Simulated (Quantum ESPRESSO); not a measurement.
**Input and output of a self-consistent single point for SrTe (Fm-3m, 2 atoms in the cell) (Quantum ESPRESSO)**

Level of theory: PBE, SSSP 1.1.2 efficiency (PBE) pseudopotentials (plane waves; Quantum ESPRESSO).

Input:

```fortran
&control
   calculation = 'scf'
   prefix = 'scf'
   outdir = './tmp/'
   pseudo_dir = './'
   tprnfor = .true.
   tstress = .true.
/
&system
   ibrav = 2
   A = 6.67198800
   nat = 2
   ntyp = 2
   ecutwfc = 40
   ecutrho = 320
   occupations = 'smearing'
   smearing = 'fermi-dirac'
   degauss = 0.000734986
/
&electrons
   conv_thr = 1.0d-10
   mixing_beta = 0.7
/
ATOMIC_SPECIES
Sr    87.6200  Sr_pbe_v1.uspp.F.UPF
Te   127.6000  Te_pbe_v1.uspp.F.UPF
ATOMIC_POSITIONS angstrom
Sr    0.00000000    0.00000000    0.00000000
Te   -3.33599400    3.33599400    3.33599400
K_POINTS automatic
9 9 9  0 0 0
```

Log, with long lists cut:

```
     G-vector sticks info
     --------------------
     sticks:   dense  smooth     PW     G-vecs:    dense   smooth      PW
     Sum        1759     871    253                48455    17153    2741

     bravais-lattice index     =            2
     lattice parameter (alat)  =      12.6082  a.u.
     unit-cell volume          =     501.0746 (a.u.)^3
     number of atoms/cell      =            2
     number of atomic types    =            2
     number of electrons       =        16.00
     number of Kohn-Sham states=           12
     kinetic-energy cutoff     =      40.0000  Ry
     charge density cutoff     =     320.0000  Ry
     scf convergence threshold =      1.0E-10
     mixing beta               =       0.7000
     number of iterations used =            8  plain     mixing
     Exchange-correlation= SLA  PW   PBE  PBE
                           (   1   4   3   4   0   0   0)

     crystal axes: (cart. coord. in units of alat)
               a(1) = (  -0.500000   0.000000   0.500000 )
               a(2) = (   0.000000   0.500000   0.500000 )
               a(3) = (  -0.500000   0.500000   0.000000 )

     reciprocal axes: (cart. coord. in units 2 pi/alat)
               b(1) = ( -1.000000 -1.000000  1.000000 )
               b(2) = (  1.000000  1.000000  1.000000 )
               b(3) = ( -1.000000  1.000000 -1.000000 )

     ./Sr_pbe_v1.uspp.F.UPF
     Pseudo is Ultrasoft + core correction, Zval = 10.0
     Using radial grid of  883 points,  6 beta functions with:
     Q(r) pseudized with  6 coefficients,  rinner =    1.400   1.400   1.400
                                                       1.400   1.400

     ./Te_pbe_v1.uspp.F.UPF
     Pseudo is Ultrasoft + core correction, Zval =  6.0
     Using radial grid of  891 points,  5 beta functions with:
     Q(r) pseudized with  6 coefficients,  rinner =    1.800   1.800   1.800
                                                       1.800   1.800

     atomic species   valence    mass     pseudopotential
     Sr               10.00    87.62000     Sr( 1.00)
     Te                6.00   127.60000     Te( 1.00)

     48 Sym. Ops., with inversion, found

   Cartesian axes

     site n.     atom                  positions (alat units)
         1        Sr     tau(   1) = (   0.0000000   0.0000000   0.0000000  )
         2        Te     tau(   2) = (  -0.5000000   0.5000000   0.5000000  )

     number of k points=    35  Fermi-Dirac smearing, width (Ry)=  0.0007
                       cart. coord. in units 2pi/alat
        k(    1) = (   0.0000000   0.0000000   0.0000000), wk =   0.0027435
        k(    2) = (  -0.1111111   0.1111111  -0.1111111), wk =   0.0219479
        k(    3) = (  -0.2222222   0.2222222  -0.2222222), wk =   0.0219479
   [... 32 lines left out ...]

     Dense  grid:    48455 G-vectors     FFT dimensions: (  54,  54,  54)

     Smooth grid:    17153 G-vectors     FFT dimensions: (  36,  36,  36)

     Initial potential from superposition of free atoms

     starting charge      15.9661, renormalised to      16.0000

     negative rho (up, down):  6.414E-02 0.000E+00

     Self-consistent Calculation

     iteration #  1     ecut=    40.00 Ry     beta= 0.70
     Davidson diagonalization with overlap
     ethr =  1.00E-02,  avg # of iterations =  3.1

     Threshold (ethr) on eigenvalues was too large:
     Diagonalizing with lowered threshold

     Davidson diagonalization with overlap
     ethr =  5.59E-04,  avg # of iterations =  1.3

     negative rho (up, down):  6.503E-02 0.000E+00

     total energy              =     -96.87231002 Ry
     estimated scf accuracy    <       0.08675160 Ry

     iteration #  2     ecut=    40.00 Ry     beta= 0.70
     Davidson diagonalization with overlap
     ethr =  5.42E-04,  avg # of iterations =  2.7

     negative rho (up, down):  6.597E-02 0.000E+00

     total energy              =     -96.89807090 Ry
     estimated scf accuracy    <       0.01639292 Ry

     iteration #  3     ecut=    40.00 Ry     beta= 0.70
     Davidson diagonalization with overlap
     ethr =  1.02E-04,  avg # of iterations =  2.6

     negative rho (up, down):  6.657E-02 0.000E+00

     total energy              =     -96.90088855 Ry
     estimated scf accuracy    <       0.00046790 Ry

   [... 14 blocks of this kind left out ...]

     iteration # 18     ecut=    40.00 Ry     beta= 0.70
     Davidson diagonalization with overlap
     ethr =  7.15E-13,  avg # of iterations =  1.0

     negative rho (up, down):  6.639E-02 0.000E+00

     total energy              =     -96.90110351 Ry
     estimated scf accuracy    <          1.6E-10 Ry

     iteration # 19     ecut=    40.00 Ry     beta= 0.70
     Davidson diagonalization with overlap
     ethr =  7.15E-13,  avg # of iterations =  2.0

     negative rho (up, down):  6.639E-02 0.000E+00

     End of self-consistent calculation

          k = 0.0000 0.0000 0.0000 (  2109 PWs)   bands (ev):

   -29.1746 -11.1672 -11.1672 -11.1672  -4.4882   5.4690   5.4690   5.4690
     8.3034   8.7343   8.7343   8.7343

          k =-0.1111 0.1111-0.1111 (  2124 PWs)   bands (ev):

   -29.1741 -11.1825 -11.1680 -11.1680  -4.4210   4.9177   5.2895   5.2895
     8.5834   8.9047   8.9047   9.1013

   [... 33 blocks of this kind left out ...]

     the Fermi energy is     6.6014 ev

!    total energy              =     -96.90110351 Ry
     estimated scf accuracy    <          2.5E-12 Ry
     smearing contrib. (-TS)   =       0.00000000 Ry
     internal energy E=F+TS    =     -96.90110351 Ry

     The total energy is F=E-TS. E is the sum of the following terms:
     one-electron contribution =     -18.18054912 Ry
     hartree contribution      =      13.89073841 Ry
     xc contribution           =     -32.78456163 Ry
     ewald contribution        =     -59.82673116 Ry

     convergence has been achieved in  19 iterations

     negative rho (up, down):  6.639E-02 0.000E+00

     Forces acting on atoms (cartesian axes, Ry/au):

     atom    1 type  1   force =    -0.00000000   -0.00000000   -0.00000000
     atom    2 type  2   force =     0.00000000   -0.00000000    0.00000000

     Total force =     0.000000     Total SCF correction =     0.000000

     negative rho (up, down):  6.639E-02 0.000E+00
          total   stress  (Ry/bohr**3)                   (kbar)     P=        6.96
   0.00004729  -0.00000000   0.00000000            6.96       -0.00        0.00
  -0.00000000   0.00004729   0.00000000           -0.00        6.96        0.00
   0.00000000  -0.00000000   0.00004729            0.00       -0.00        6.96

   JOB DONE.
```

The run converged in 19 iterations.

The starting cell has typed, rounded lattice constants, without a prior relaxation at this level. Its lattice was rescaled by a random factor within 2.5 % of one.

Cost on one core of a shared machine: roughly 40 s.
